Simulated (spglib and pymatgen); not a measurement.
Space group Pm-3m (No. 221); a = 4.7740 Å, b = 4.7740 Å, c = 4.7740 Å, α = 90.00°, β = 90.00°, γ = 90.00°

```json
[
 {"atom": "La", "site": "1a", "symmetry": "m-3m", "x": "0.0000", "y": "0.0000", "z": "0.0000"},
 {"atom": "In", "site": "3c", "symmetry": "4/mm.m", "x": "0.0000", "y": "0.5000", "z": "0.5000"}
]
```

Problem. How many optical modes are there at Γ, of which symmetry, and which show in IR and Raman spectra?

Solution. Point group m-3m, 4 atoms in the primitive cell, 12 modes. Γ = 3T1u + T2u. Acoustic: T1u. IR active: 2T1u. Raman active: none. Silent: T2u. (Labels as in phonopy's character tables, standard setting.)

Structure: Materials Project mp-20729, relaxed with DFT. (spglib and pymatgen; tolerance 0.01 Å.)
